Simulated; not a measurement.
## Transmission past a defect: zigzag graphene nanoribbon (N = 3, H edges), vacancy of one C

Aim: how much does this defect scatter, and at which energies?

Calculated with an electronic-structure code; DFT PBE, plane waves, PAW; relaxation of a wire's period, in the first sound run; inputs show where later runs differ.

## 1. Set-up

The cell holds 8 atoms: 2 H and 6 C. Its edges and angles: a = 14.110 Å, b = 7.000 Å, c = 2.460 Å, α = 90.0°, β = 90.0°, γ = 90.0°. Vacuum lies along a and b. The structure's axis is c.

## 2. The relaxed wire

Band widths follow the bond lengths, so the wire is relaxed first. The atoms and the third cell vector are free; the box across stays fixed as vacuum. Moments are seeded so that a magnetic state can form if it lies lower. A Fermi-Dirac smearing is set since the result may be a metal. The pressure printed is a third of the stress's trace over the whole box, vacuum included; only the stress along the axis is relaxed.

Contents of input.yaml:

```yaml
crystal:
  lattice:
    - [14.11, 0.0, 0.0]
    - [0.0, 7.0, 0.0]
    - [0.0, 0.0, 2.4595121467]
  atoms:
    - { symbol: H, position: [0.248051028, 0.5, 0.0] }
    - { symbol: C, position: [0.32388377, 0.5, 0.0], spin: 0.5 }
    - { symbol: C, position: [0.525159461, 0.5, 0.0] }
    - { symbol: C, position: [0.625797307, 0.5, 0.0] }
    - { symbol: C, position: [0.374202693, 0.5, 0.5] }
    - { symbol: C, position: [0.474840539, 0.5, 0.5] }
    - { symbol: C, position: [0.67611623, 0.5, 0.5], spin: -0.5 }
    - { symbol: H, position: [0.751948972, 0.5, 0.5] }
magnetization:
  spin_polarized: true
kpoints:
  mp_grid: { grid: [1, 1, 33] }
scf:
  occupations: { method: fermi_dirac, width: 0.05 }
hamiltonian:
  xc: pbe
relax:
  cell: { fix: [a, b, alpha, beta, gamma] }
  max_steps: 60
```

The run is started by

```bash
> dft run input.yaml --threads 4 --pin off --max-ram 16384MiB --backend cpu --events-out ev --progress --plain --runs-dir out
```

Numbers of over 12 decimals in the logs are rounded to 6 here.

What it wrote:

```text
Engine: dft, aarch64-unknown-linux-gnu
Pseudopotentials: kind: paw
Pseudopotential: H, paw, valence charge 1, recommended cutoff 420 eV (normal), H.paw
Pseudopotential: C, paw, valence charge 4, recommended cutoff 420 eV (normal), C.paw
Functional definition: PBE
  parameter kappa = 0.804
  parameter beta = 0.066725
  exchange = pbe_x(kappa = kappa, mu = beta*pi^2/3)
  correlation = pbe_c(beta = beta)
Crystal: 8 atoms, lattice volume = 242.926 Å³
Basis set: ecut = 420 eV, 4701 PW (Γ), exchange–correlation on 192×96×36 points (8 copies of the dense FFT grid, shifted against one another)
Bands: 22, of which v1, the nominal top of the filled ones, is band 13 counted from 1 (12 counted from 0)
Symmetry: 4 space group operations
Space group: Pmm2 (ITA 25), of the structure as read, at distance tolerance 6.2e-5 Å
Magnetic group: BNS 51.293 (UNI 391), of the structure as read, at distance tolerance 6.2e-5 Å
k-points: 17 of 33
Non-local potential: H, projectors of the file, l = 0: 2, l = 1: 1
Non-local potential: C, projectors of the file, l = 0: 2, l = 1: 2, l = 2: 1
PAW form: soft (Blöchl's): semilocal exchange-correlation on the pseudo side does not see the compensation charge
PAW one-centre angular grid: H, 110 points (default); XC on 64 Gauss nodes
PAW one-centre angular grid: C, 110 points (default); XC on 64 Gauss nodes
Initial density: superposition of atomic densities (neutral atoms: chi_scale 0, normalization atom)
Starting moments: Σ|m| = 1 μB on 2 of 8 sites
Starting magnetic order: antiferromagnet; an inversion exchanges its spin sublattices: spin-degenerate at every k-point
Initial wavefunctions: pseudopotential atomic-orbital guess
Functional: x = pbe(κ = 0.804, μ = 0.219515), c = pbe(β = 0.066725)
SCF iter   1: F=—  HF=-1541.562464 eV  |F-HF|=—  |Δ(HF+E_count)|=         —  Δρ=3.49e-2 (↑3.49e-2 ↓3.49e-2)  dr2=1.18e1  dr2_m=6.86e-2  M=-0.000 μB ∫|m|=0.592 μB  β_m=0.30  ethr=3.10e-3  ⟨swp⟩=6.5  Hψ=4262  notcnv=0  defer=19
preconditioner: auto → Resta (q_TF=auto, 1.880 Å⁻¹)  ε∞=1.5  [insulator: Δε(μ)=0.502 eV  Ē_g=16.142 eV  σ=0.050 eV  W_gap=0.99  n_scr=28 (ndim 8)  ℏωp=12.0 eV  f_vac=0.599  D(μ)=0.06/eV (n_scr^D=0)  ε∞_Penn≈1.5  vacuum switching on, ρ_ref=1.9e-2 e/Å³]
spin=Collinear: Resta preconditioning applied to the charge; magnetization (m = ρ↑ − ρ↓) channel mixes plain (no charge-response kernel on spin).
SCF iter   2: F=—  HF=-1538.527234 eV  |F-HF|=—  |Δ(HF+E_count)|=    3.04e0  Δρ=2.21e-2 (↑2.21e-2 ↓2.21e-2)  dr2=4.26e0  dr2_m=3.66e-2  M=-0.000 μB ∫|m|=0.596 μB  β_m=0.30  ethr=3.10e-3  ⟨swp⟩=3.0  Hψ=1768  notcnv=0  defer=110
SCF iter   3: F=—  HF=-1536.975069 eV  |F-HF|=—  |Δ(HF+E_count)|=    1.55e0  Δρ=6.26e-3 (↑6.26e-3 ↓6.26e-3)  dr2=1.63e-1  dr2_m=2.04e-2  M=0.000 μB ∫|m|=0.591 μB  β_m=0.30  ethr=3.10e-3  ⟨swp⟩=3.8  Hψ=2062  notcnv=0  defer=136
SCF iter   4: F=—  HF=-1536.946727 eV  |F-HF|=—  |Δ(HF+E_count)|=   2.83e-2  Δρ=2.69e-3 (↑2.69e-3 ↓2.69e-3)  dr2=1.74e-2  dr2_m=1.08e-2  M=-0.000 μB ∫|m|=0.601 μB  β_m=0.30  ethr=6.26e-4  ⟨swp⟩=2.6  Hψ=1331  notcnv=0  defer=138
SCF iter   5: F=—  HF=-1536.950020 eV  |F-HF|=—  |Δ(HF+E_count)|=   3.29e-3  Δρ=1.78e-3 (↑1.78e-3 ↓1.78e-3)  dr2=2.21e-3  dr2_m=5.97e-3  M=0.000 μB ∫|m|=0.609 μB  β_m=0.30  ethr=6.69e-5  ⟨swp⟩=2.8  Hψ=1280  notcnv=0  defer=138
SCF iter   6: F=—  HF=-1536.953240 eV  |F-HF|=—  |Δ(HF+E_count)|=   3.22e-3  Δρ=1.26e-3 (↑1.26e-3 ↓1.26e-3)  dr2=5.29e-4  dr2_m=3.34e-3  M=-0.000 μB ∫|m|=0.617 μB  β_m=0.30  ethr=8.50e-6  ⟨swp⟩=2.6  Hψ=1118  notcnv=0  defer=138
Mixer restart at iter 6: flushing history
spin-set hold released at iteration 6 (site moments contracting): the magnetisation degrees of freedom join the quasi-Newton model from the next iteration; the mixer history was flushed
SCF iter   7: F=—  HF=-1536.954994 eV  |F-HF|=—  |Δ(HF+E_count)|=   1.75e-3  Δρ=9.48e-4 (↑9.48e-4 ↓9.48e-4)  dr2=2.35e-4  dr2_m=1.89e-3  M=0.000 μB ∫|m|=0.625 μB  β_m=0.65  ethr=2.03e-6  ⟨swp⟩=2.5  Hψ=1045  notcnv=0  defer=138
SCF iter   8: F=—  HF=-1536.957662 eV  |F-HF|=—  |Δ(HF+E_count)|=   2.67e-3  Δρ=2.30e-4 (↑2.30e-4 ↓1.66e-4)  dr2=9.55e-5  dr2_m=8.19e-5  M=-0.000 μB ∫|m|=0.657 μB  β_m=0.74  ethr=9.03e-7  ⟨swp⟩=3.3  Hψ=1420  notcnv=0  defer=138
SCF iter   9: F=—  HF=-1536.957849 eV  |F-HF|=—  |Δ(HF+E_count)|=   1.87e-4  Δρ=2.02e-4 (↑8.62e-5 ↓2.02e-4)  dr2=2.74e-4  dr2_m=3.60e-5  M=0.000 μB ∫|m|=0.666 μB  β_m=0.74  ethr=3.67e-7  ⟨swp⟩=2.4  Hψ=1215  notcnv=0  defer=138
SCF iter  10: F=—  HF=-1536.957874 eV  |F-HF|=—  |Δ(HF+E_count)|=   2.52e-5  Δρ=1.09e-4 (↑1.09e-4 ↓5.47e-5)  dr2=6.11e-5  dr2_m=1.17e-5  M=-0.000 μB ∫|m|=0.674 μB  β_m=0.69  ethr=3.67e-7  ⟨swp⟩=2.3  Hψ=1105  notcnv=0  defer=138
SCF iter  11: F=—  HF=-1536.957887 eV  |F-HF|=—  |Δ(HF+E_count)|=   1.29e-5  Δρ=4.46e-5 (↑3.66e-5 ↓4.46e-5)  dr2=1.53e-5  dr2_m=2.51e-6  M=0.000 μB ∫|m|=0.680 μB  β_m=0.61  ethr=2.35e-7  ⟨swp⟩=2.2  Hψ=1024  notcnv=0  defer=138
SCF iter  12: F=—  HF=-1536.957887 eV  |F-HF|=—  |Δ(HF+E_count)|=   2.49e-7  Δρ=1.63e-5 (↑1.63e-5 ↓1.58e-5)  dr2=8.91e-8  dr2_m=5.57e-7  M=-0.000 μB ∫|m|=0.683 μB  β_m=0.75  ethr=5.88e-8  ⟨swp⟩=2.6  Hψ=1055  notcnv=0  defer=138
SCF iter  13: F=—  HF=-1536.957888 eV  |F-HF|=—  |Δ(HF+E_count)|=   7.60e-7  Δρ=4.86e-6 (↑3.68e-6 ↓4.86e-6)  dr2=1.10e-8  dr2_m=3.87e-8  M=-0.000 μB ∫|m|=0.685 μB  β_m=0.85  ethr=3.43e-10  ⟨swp⟩=5.0  Hψ=2474  notcnv=0
SCF iter  14: F=—  HF=-1536.957888 eV  |F-HF|=—  |Δ(HF+E_count)|=   5.38e-8  Δρ=1.76e-6 (↑1.76e-6 ↓8.87e-7)  dr2=1.97e-8  dr2_m=1.04e-9  M=0.000 μB ∫|m|=0.685 μB  β_m=0.68  ethr=4.24e-11  ⟨swp⟩=4.1  Hψ=2067  notcnv=0
SCF iter  15: F=—  HF=-1536.957888 eV  |F-HF|=—  |Δ(HF+E_count)|=   4.31e-9  Δρ=4.50e-7 (↑3.37e-7 ↓4.50e-7)  dr2=2.47e-10  dr2_m=3.00e-10  M=0.000 μB ∫|m|=0.685 μB  β_m=0.76  ethr=4.24e-11  ⟨swp⟩=3.8  Hψ=1933  notcnv=0
SCF iter  16: F=-1536.957888 eV  HF=-1536.957888 eV  |F-HF|=2.21e-11  |Δ(HF+E_count)|=  4.65e-10  Δρ=1.81e-7 (↑1.81e-7 ↓1.17e-7)  dr2=3.55e-11  dr2_m=4.34e-11  M=-0.000 μB ∫|m|=0.685 μB  ethr=1.00e-12  ⟨swp⟩=2.9  Hψ=1480  notcnv=0
SCF 1 converged in 16 iterations: F = -1536.957888 eV  dr2 = 3.55e-11
  greatest PAW one-centre occupation: 0.677 electrons in one spin orbital (limit 2), on the C atom at site 1 (counted from 0), in its partial waves of l = 0
relax step   1: F+E_penalty+E_count = -1536.95788801 eV  Δ(F+E_penalty+E_count) = +0.000e0 eV  max|allowed force component| = 1.745e0 eV/Å  Δτ_max = 0.0000 Å  P = +0.425 GPa  Ω = 242.926 Å³  fix = [a, b, alpha, beta, gamma]  reactions: a +1.585, b +0.088 GPa  (16 SCF iters, dr2 threshold 1.00e-7 eV, accepted)
[...]
greatest PAW one-centre occupation: 0.678 electrons in one spin orbital (limit 2), on the C atom at site 6 (counted from 0), in its partial waves of l = 0
relax step   3: F+E_penalty+E_count = -1537.02290758 eV  Δ(F+E_penalty+E_count) = -1.424e-2 eV  max|allowed force component| = 3.860e-2 eV/Å  Δτ_max = 0.0124 Å  P = +0.115 GPa  Ω = 243.037 Å³  energy of the carried Pulay correction = -9.525e-5 eV  fix = [a, b, alpha, beta, gamma]  reactions: a +0.081, b +0.086 GPa  (9 SCF iters, dr2 threshold 8.00e-7 eV, accepted)
[...]
relax step   4: F+E_penalty+E_count = -1537.02283763 eV  Δ(F+E_penalty+E_count) = +6.995e-5 eV  max|allowed force component| = 3.766e-3 eV/Å  Δτ_max = 0.0011 Å  P = +0.001 GPa  Ω = 243.286 Å³  energy of the carried Pulay correction = -3.076e-4 eV  fix = [a, b, alpha, beta, gamma]  reactions: a -0.015, b +0.085 GPa  (8 SCF iters, dr2 threshold 9.31e-8 eV, accepted)
[...]
relax step   5: F+E_penalty+E_count = -1537.02290668 eV  Δ(F+E_penalty+E_count) = -6.905e-5 eV  max|allowed force component| = 3.751e-4 eV/Å  Δτ_max = 0.0002 Å  P = +0.030 GPa  Ω = 243.221 Å³  energy of the carried Pulay correction = -2.526e-4 eV  fix = [a, b, alpha, beta, gamma]  reactions: a +0.006, b +0.085 GPa  (7 SCF iters, dr2 threshold 1.11e-8 eV, accepted)
Initial wavefunctions: pseudopotential atomic-orbital guess (no wavefunctions were taken with the density)
iter 1 solved again at ethr=2.48e-7 eV; its pass at ethr=3.10e-3 eV (dr2=6.44e-5 eV) is discarded
SCF iter   1: F=—  HF=-1537.022879 eV  |F-HF|=—  |Δ(HF+E_count)|=         —  Δρ=1.00e-5 (↑1.00e-5 ↓1.00e-5)  dr2=2.78e-8  dr2_m=1.01e-10  M=0.000 μB ∫|m|=0.644 μB  β_m=0.30  ethr=2.48e-7  ⟨swp⟩=3.5  Hψ=6581  notcnv=0
eigensolver tolerance schedule: the retry pair's looser diagonalisation over-reported the residual by 2317.41 of it (diagonalisation noise at 0.23 of the residual, at the tolerance the schedule requests for it); recorded, not acted on — ethr = c·dr2/N_el stays at c = 1.0e-1
preconditioner: auto → Resta (q_TF=auto, 1.880 Å⁻¹)  ε∞=1.8  [insulator: Δε(μ)=0.550 eV  Ē_g=14.009 eV  σ=0.050 eV  W_gap=0.99  n_scr=28 (ndim 8)  ℏωp=12.1 eV  f_vac=0.661  D(μ)=0.04/eV (n_scr^D=0)  ε∞_Penn≈1.8  vacuum switching on, ρ_ref=1.4e-2 e/Å³]
spin=Collinear: Resta preconditioning applied to the charge; magnetization (m = ρ↑ − ρ↓) channel mixes plain (no charge-response kernel on spin).
SCF iter   2: F=—  HF=-1537.023004 eV  |F-HF|=—  |Δ(HF+E_count)|=   1.26e-4  Δρ=7.00e-6 (↑7.00e-6 ↓7.00e-6)  dr2=1.20e-8  dr2_m=9.01e-11  M=0.000 μB ∫|m|=0.644 μB  β_m=0.58  ethr=1.07e-10  ⟨swp⟩=2.9  Hψ=1350  notcnv=0
SCF iter   3: F=—  HF=-1537.023112 eV  |F-HF|=—  |Δ(HF+E_count)|=   1.07e-4  Δρ=8.51e-7 (↑8.51e-7 ↓8.47e-7)  dr2=8.94e-10  dr2_m=2.57e-11  M=-0.000 μB ∫|m|=0.644 μB  β_m=0.73  ethr=4.62e-11  ⟨swp⟩=2.8  Hψ=1549  notcnv=0
SCF iter   4: F=—  HF=-1537.023116 eV  |F-HF|=—  |Δ(HF+E_count)|=   4.92e-6  Δρ=2.12e-7 (↑1.75e-7 ↓2.12e-7)  dr2=4.26e-10  dr2_m=9.65e-12  M=-0.000 μB ∫|m|=0.644 μB  β_m=0.70  ethr=3.44e-12  ⟨swp⟩=2.9  Hψ=1411  notcnv=0
SCF iter   5: F=—  HF=-1537.023117 eV  |F-HF|=—  |Δ(HF+E_count)|=   1.06e-7  Δρ=1.48e-7 (↑1.48e-7 ↓8.56e-8)  dr2=3.63e-10  dr2_m=5.46e-12  M=0.000 μB ∫|m|=0.644 μB  β_m=0.56  ethr=1.64e-12  ⟨swp⟩=2.9  Hψ=1244  notcnv=0
iter 6 met the thresholds in force, and the SCF goes on: an eigenvalue changes by 0.07 meV, over its tolerance of 0.05 meV (output.eigenvalues, Limitations)
SCF iter   6: F=-1537.023117 eV  HF=-1537.023117 eV  |F-HF|=2.96e-9  |Δ(HF+E_count)|=   1.28e-8  Δρ=5.94e-8 (↑5.94e-8 ↓5.68e-8)  dr2=3.53e-11  dr2_m=3.29e-12  M=-0.000 μB ∫|m|=0.644 μB  β_m=0.52  ethr=1.00e-12  ⟨swp⟩=2.9  Hψ=2593  notcnv=0
SCF iter   7: F=-1537.023117 eV  HF=-1537.023117 eV  |F-HF|=8.16e-11  |Δ(HF+E_count)|=   2.92e-9  Δρ=3.56e-8 (↑3.56e-8 ↓2.93e-8)  dr2=1.87e-12  dr2_m=2.16e-12  M=-0.000 μB ∫|m|=0.644 μB  ethr=1.00e-12  ⟨swp⟩=2.8  Hψ=2461  notcnv=0
SCF 6 converged in 7 iterations: F = -1537.023117 eV  dr2 = 1.87e-12
relax step   6: F+E_penalty+E_count = -1537.02311660 eV  Δ(F+E_penalty+E_count) = -2.099e-4 eV  max|allowed force component| = 3.445e-4 eV/Å  Δτ_max = 0.0000 Å  P = +0.030 GPa  Ω = 243.221 Å³  fix = [a, b, alpha, beta, gamma]  reactions: a +0.001, b +0.096 GPa  stress off target by 7.27e-3 GPa on what of the cell is left free  SCF on the basis re-selected at this cell (its energy is not comparable with the rows above)  (7 SCF iters)
basis re-selected at this cell: Δ(F+E_penalty+E_count) = -2.099e-4 eV, ΔP = -0.000 GPa vs the last step (what re-selecting the basis moved, of the pressure what is left beyond the Pulay correction that the steps carried, after the strain that the cell walked since its last selection, with what the two solves' SCF thresholds leave and, on support functions, any second-order correction that the steps lacked; it is no m [...]
SCF converged after 7 iterations
an eigenvalue changed by more than its tolerance at an iteration that met the thresholds in force, so the SCF went on 1 time: the last check found none over its tolerance
Magnetization: -0.0000 μB (13.0000 up, 13.0000 down)
Absolute magnetization: 0.6440 μB (∫|ρ↑−ρ↓|, with the PAW one-centre terms)
Spin contamination: 0.1875 ħ² per cell (⟨S²⟩ above its minimum at these occupations)
Per-site moments (μB) at R_I (Å): [(-0.00184644, 0.450544), (0.048096, 0.450544), (-0.026574, 0.584731), (0.022845, 0.580250), (-0.022845, 0.580250), (0.026574, 0.584731), (-0.048096, 0.450545), (0.00184644, 0.450545)]
Free energy (F): -1537.023117 eV
Harris-Foulkes:  -1537.023117 eV  (|F-HF|=8.16e-11)
Internal energy: -1537.022476 eV  (E = F + TS)
E sigma→0 (E₀):  -1537.022796 eV
Entropy (-TS):   -0.000641 eV (-0.080 meV/atom)
Fermi energy:    -1.423471 eV
--- Per-component energies (eV) ---
  E_band       = -263.040529
  E_kinetic    = 570.679574
  E_local      = -4778.166859  (includes V_loc(G=0)·N_el)
  E_nonlocal   = 167.372145
  E_hartree    = 2098.754100
  E_xc         = -305.014449
  E_vxc        = -378.315615  (∫ρ·V_xc dr)
  E_paw        = -597.110983  (= ΣΔE_a)
  E_vpaw       = -42.115325  (= ΣTr[D̂ρ^β])
  E_aug_tail   = -0.002695  (compensation charges beyond the density's cutoff)
  E_ewald      = 1306.466690
  E_smearing   = -0.000641  (= −TS)
  E_closure    = 0.000000  (closes the sum)
  Σ components = -1537.023117   (vs F -1537.023117, Δ=0.00e0)
--- Forces (eV/Å), atoms counted from 1 ---
  atom   1  H     -0.00034451    -0.00000000     0.00000000
  atom   2  C     -0.00001811     0.00000000     0.00000000
  atom   3  C      0.00030960     0.00000000    -0.00000000
  atom   4  C      0.00024237    -0.00000000    -0.00000000
  atom   5  C     -0.00023325     0.00000000     0.00000000
  atom   6  C     -0.00029527    -0.00000000     0.00000000
  atom   7  C      0.00002117     0.00000000    -0.00000000
  atom   8  H      0.00031834    -0.00000000    -0.00000000
  max |Σ_I F_I| component: 3.37e-7 eV/Å
--- Stress (GPa, compression-positive) ---
        0.000753      -0.000000       0.000000
       -0.000000       0.096299      -0.000000
        0.000000      -0.000000      -0.007273
  P = ⅓ Tr σ = 0.0299 GPa (0.299 kbar)
--- Relaxed structure (5 steps of the walk, 5 accepted, 1 SCFs on fresh bases) ---
  F+E_penalty+E_count = -1537.02311660 eV   max|allowed force component| = 3.445e-4 eV/Å   (the final SCF, on the basis selected at the relaxed cell)
  cell:  # Å, volume = 243.2213 Å³
    - [14.11, 0.0, 0.0]
    - [0.0, 7.0, 0.0]
    - [0.0, 0.0, 2.462502]
  atoms:
    - { symbol: H, position: [0.246839, 0.500000, 0.0] }
    - { symbol: C, position: [0.324247, 0.500000, 0.0] }
    - { symbol: C, position: [0.524891, 0.500000, 0.0] }
    - { symbol: C, position: [0.627543, 0.500000, 0.0] }
    - { symbol: C, position: [0.372457, 0.500000, 0.5] }
    - { symbol: C, position: [0.475109, 0.500000, 0.5] }
    - { symbol: C, position: [0.675753, 0.500000, 0.5] }
    - { symbol: H, position: [0.753161, 0.500000, 0.5] }
```

The job ended after 37 s (4 threads of Arm Neoverse V1, shared host; peak memory 0.57 GiB).

The steps of the relaxation:

```
step  energy less that of the first step (eV)  largest force component (eV/Å)  pressure (GPa)  volume (Å³)
   1                                   0.0000                          1.7448            0.42       242.93
   2                                  -0.0508                          0.8487            0.12       243.25
   3                                  -0.0650                          0.0386            0.11       243.04
   4                                  -0.0650                          0.0038            0.00       243.29
   5                                  -0.0650                          0.0004            0.03       243.22
  6*                                  -0.0652                          0.0003            0.03       243.22
```

Relaxation steps marked * repeat the geometry before them on a plane-wave basis chosen anew for their cell, so energy and pressure can jump there.

Forces are held to the 4 operations that the run works with; a distortion that breaks them can't arise in this run.

```
cell as run  before  after  change
      c (Å)   2.460  2.463  +0.1 %
```

The atoms that moved most (Å, along periodic axes as changes of fractional coordinates times the final cell, across vacuum about the mean position):

```
atom      dx     dy     dz  length
  C5  -0.025  0.000  0.000   0.025
  C4   0.025  0.000  0.000   0.025
  H8   0.017  0.000  0.000   0.017
  H1  -0.017  0.000  0.000   0.017
  C2   0.005  0.000  0.000   0.005
  C7  -0.005  0.000  0.000   0.005
```

This step gave:

| Quantity | Value |
| --- | --- |
| energy at zero smearing | -1537.0228 eV |
| absolute moment | 0.6440 μB |
| cell length along the wire | 2.463 Å |

The cell's length comes to 2.463 Å with an absolute moment of 0.64 μB a cell.

[end of part 1 of 5]

[Logs are printed without paths, hosts, clocks, repeated set-up lines and the standing remarks that a program may print on its own settings, such as how far it seeks lower states.]

[Hosts, paths, dates, database ids (printed as entryN), source tags and the programs' standing remarks are cut or masked in the printed files.]
